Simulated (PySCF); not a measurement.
Gas-phase reaction: 3 SiH + 3 H = c-Si3H6

Energies from PySCF, thermal terms from the rigid-rotor harmonic-oscillator model, ideal gas at 1 bar. † marks an energy on the PBE0/def2-TZVP geometry and frequencies. CCSD(T) freezes the core. Open shells (unrestricted): SiH (multiplicity 2), H (multiplicity 2); the rest are closed-shell singlets. Spin-orbit splitting is ignored; it lowers the true energy and changes the entropy of SiH. B3LYP is the form with VWN-RPA correlation. c-Si3H6: computed as isolated molecules; such fragments, hydroxides, amides, oligomers or adducts are transient or little studied in the gas. CCSD(T) isn't extrapolated to the basis-set limit. Warning, large T1 diagnostic: SiH (CCSD(T)/def2-TZVPP†).

B3LYP/def2-TZVP† gives ΔH°(298 K) = -1457 kJ.

Task: What do HF/def2-TZVP†, CCSD(T)/def2-TZVPP†, r2SCAN/def2-TZVP† give?

Result: HF/def2-TZVP†: -1148 kJ; CCSD(T)/def2-TZVPP†: -1473 kJ; r2SCAN/def2-TZVP†: -1544 kJ. For scale, ΔH°(298 K) is -1457 kJ at this level, -1498 kJ at ωB97M-V/def2-TZVP†, and runs from -1701 to -1125 kJ over the 20 levels computed.
